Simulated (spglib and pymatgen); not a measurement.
## PrSF: one structure

A powder of PrSF is tetragonal.

Simulated powder pattern, Cu Kα, λ = 1.54184 Å (kinematic, ideal powder, no thermal factors, no anomalous dispersion; the 18 strongest lines at most, above 1 %, up to 2θ = 90°):

```tsv
2θ (°)	I/Imax (%)
25.59	32
25.78	100
31.79	56
34.22	19
41.24	63
45.23	35
45.57	32
52.99	18
53.09	29
58.20	7.4
66.15	22
66.42	9.7
71.83	8.7
72.42	7.3
75.52	9.5
81.26	16
89.32	10
89.97	6.9
```

Problem. What lattice and cell parameters give these lines?

Solution. Centring P, a = b = 3.981 Å, c = 6.962 Å, α = β = γ = 90.00°. Lines: 25.59° (002), 25.78° (101), 31.79° (110), 34.22° (102), 41.24° (112), 45.23° (103), 45.57° (200), 52.99° (202), 53.09° (211), 58.20° (212), 66.15° (213), 66.42° (220), 71.83° (105), 72.42° (222), 75.52° (310), 81.26° (312), 89.32° (215), 89.97° (321). The structure behind the pattern has space group P4/nmm, origin choice 1 (No. 129); the lines alone need not fix it.

Structure: Materials Project mp-3992, relaxed with DFT. Analysis: spglib and pymatgen, 0.01 Å.
